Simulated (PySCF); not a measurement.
Gas-phase reaction: 4 SF2 ⇌ SF5 + 3 SF

Method: PySCF energies plus ideal-gas RRHO corrections (1 bar). The comparison is the NASA 1993 polynomial table, which mixes measured and estimated data. After a fit of one offset per element over all species, the range-separated, M06-2X, PBE0/def2-QZVP and CCSD(T)/def2-TZVPP enthalpies, where run, lie to one side of the table for SF5 (+45 kJ/mol): a fault of the table's entry, another state or a shared error of the levels is possible; this was not checked at source. † marks an energy on the PBE0/def2-TZVP geometry and frequencies. MP2 freezes the core. Open shells (unrestricted): SF5 (multiplicity 2), SF (multiplicity 2); the rest are closed-shell singlets. Spin-orbit splitting is ignored; it lowers the true energy and changes the entropy of SF. MP2 isn't extrapolated to the basis-set limit. The table's entry may be an old estimate for SF2, SF5, SF (not checked at source).

```json
[
 {"level": "table", "ΔH°(298 K), kJ": "317.1"},
 {"level": "HF/def2-TZVP†", "ΔH°(298 K), kJ": "___"},
 {"level": "MP2/def2-SVP†", "ΔH°(298 K), kJ": "297.7"},
 {"level": "r2SCAN/def2-TZVP†", "ΔH°(298 K), kJ": "248.2"},
 {"level": "ωB97M-V/def2-TZVP†", "ΔH°(298 K), kJ": "___"},
 {"level": "ωB97X-V/def2-TZVP†", "ΔH°(298 K), kJ": "___"}
]
```

Problem. Some entries are withheld; supply them.

Solution. 
- HF/def2-TZVP†, ΔH°(298 K), kJ: 180.2
- ωB97M-V/def2-TZVP†, ΔH°(298 K), kJ: 340.2
- ωB97X-V/def2-TZVP†, ΔH°(298 K), kJ: 311.8
